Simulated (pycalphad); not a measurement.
Computed with pycalphad from the COST 507 light-alloy database (1999), at 1 atm. The database dates from 1999; later assessments differ in places, in temperatures and in the compounds included.

Molar enthalpy of Al-21.9Cu (at.%) in equilibrium (SER reference):

| T (K) | H (kJ/mol) | phases |
|---|---|---|
| 2050 | 55.27 | LIQUID |
| 1950 | 52.20 | LIQUID |
| 1850 | 49.13 | LIQUID |
| 1750 | 46.06 | LIQUID |
| 1650 | 42.99 | LIQUID |
| 1550 | 39.91 | LIQUID |
| 1450 | 36.84 | LIQUID |
| 1350 | 33.77 | LIQUID |
| 1250 | 30.71 | LIQUID |
| 1150 | 27.67 | LIQUID |
| 1050 | 24.65 | LIQUID |
| 950 | 21.63 | LIQUID |
| 900 | 20.14 | LIQUID |
| 850 | 18.67 | LIQUID |
| 800 | 3.83 | ALCU_THETA + FCC_A1 |
| 750 | 2.18 | ALCU_THETA + FCC_A1 |
| 650 | -0.91 | ALCU_THETA + FCC_A1 |
| 550 | -3.80 | ALCU_THETA + FCC_A1 |

Cooling from 850 K to 800 K, across the freezing range, releases 14.8 kJ/mol, or 424 J/g. The slope is 29 J/(mol K) in the liquid and 33 J/(mol K) just below the solidus, where it includes any heat of precipitation. Liquidus 843 K, solidus 821 K. Changes were sought between steps of 50 K, so a narrower field can be missed.

Database names, with the compositions (at.%) that they take in these runs: ALCU_THETA: Al 67 Cu 32. FCC_A1 is fcc.
